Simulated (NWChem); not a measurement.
System: C₄H₅F; SMILES F[C@H]1C=CC1

```xyz
10

F      0.0475     1.6999     0.2678
C      0.0335     0.5075    -0.4415
C      1.0452    -0.5397    -0.0354
C      0.1028    -1.4525     0.2419
C     -1.0688    -0.5172    -0.0122
H      0.0230     0.7618    -1.5086
H      2.1309    -0.5443    -0.0353
H      0.1410    -2.5042     0.5131
H     -1.7947    -0.8111    -0.7808
H     -1.6044    -0.1897     0.8849
```
Atoms are numbered in this order, from 1.

All runs: NWChem. Medium grid unless said otherwise, to which SCAN and Minnesota functionals are sensitive. Coordinates come from a B3LYP/6-31G* (spherical d) optimisation. B3LYP is NWChem's, with the RPA form of VWN correlation.

Question: Among these, which level gives the highest value of “orbital gap (eV)”?
(A) PBE0/def2-TZVP
(B) B3LYP/def2-TZVP
(C) TPSSh/def2-TZVP
(D) r2SCAN/def2-TZVP

Answer: A, PBE0/def2-TZVP. Values: r2SCAN/def2-TZVP 5.78; TPSSh/def2-TZVP 6.45; B3LYP/def2-TZVP 7.07; PBE0/def2-TZVP 7.55
